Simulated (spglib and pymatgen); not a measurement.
Rb₂Cu(BrCl)₂ structure problem

Input:

```cif
data_Br4Cl4Cu2Rb4
_chemical_formula_sum 'Rb4 Cu2 Br4 Cl4'
_space_group_name_H-M_alt 'P 1'
_space_group_IT_number 1
_cell_length_a 9.05375
_cell_length_b 9.05375
_cell_length_c 7.31606
_cell_angle_alpha 90.000
_cell_angle_beta 90.000
_cell_angle_gamma 47.648
loop_
_space_group_symop_operation_xyz
  'x, y, z'
loop_
_atom_site_label
_atom_site_type_symbol
_atom_site_fract_x
_atom_site_fract_y
_atom_site_fract_z
_atom_site_occupancy
Rb1 Rb 0.13317 0.13317 0.50000 1
Rb2 Rb 0.86683 0.86683 0.50000 1
Rb3 Rb 0.36683 0.36683 0.00000 1
Rb4 Rb 0.63317 0.63317 0.00000 1
Cu1 Cu 0.00000 0.00000 0.00000 1
Cu2 Cu 0.50000 0.50000 0.50000 1
Br1 Br 0.15456 0.15456 0.00000 1
Br2 Br 0.84544 0.84544 0.00000 1
Br3 Br 0.34544 0.34544 0.50000 1
Br4 Br 0.65456 0.65456 0.50000 1
Cl1 Cl 0.21860 0.78140 0.78142 1
Cl2 Cl 0.78140 0.21860 0.21858 1
Cl3 Cl 0.28140 0.71860 0.28142 1
Cl4 Cl 0.71860 0.28140 0.71858 1
```

Problem. What is the symmetry of this crystal? Give space group, standard cell and sites.

Solution. Orthorhombic, point group mmm, Pearson symbol oS28; the primitive cell holds 14 atoms. Sites, in one of the equivalent choices of origin:

Space group Cmce (No. 64); a = 16.5646 Å, b = 7.3141 Å, c = 7.3161 Å, α = β = γ = 90.00°

```json
[
 {"atom": "Rb", "site": "8d", "symmetry": "2..", "x": "0.3668", "y": "0.0000", "z": "0.0000"},
 {"atom": "Cu", "site": "4a", "symmetry": "2/m..", "x": "0.0000", "y": "0.0000", "z": "0.0000"},
 {"atom": "Br", "site": "8d", "symmetry": "2..", "x": "0.1546", "y": "0.0000", "z": "0.0000"},
 {"atom": "Cl", "site": "8f", "symmetry": "m..", "x": "0.0000", "y": "0.2186", "z": "0.2186"}
]
```

Coordinates from mp-571638 of the Materials Project (computed, not measured). Worked out with spglib and pymatgen to 0.01 Å.
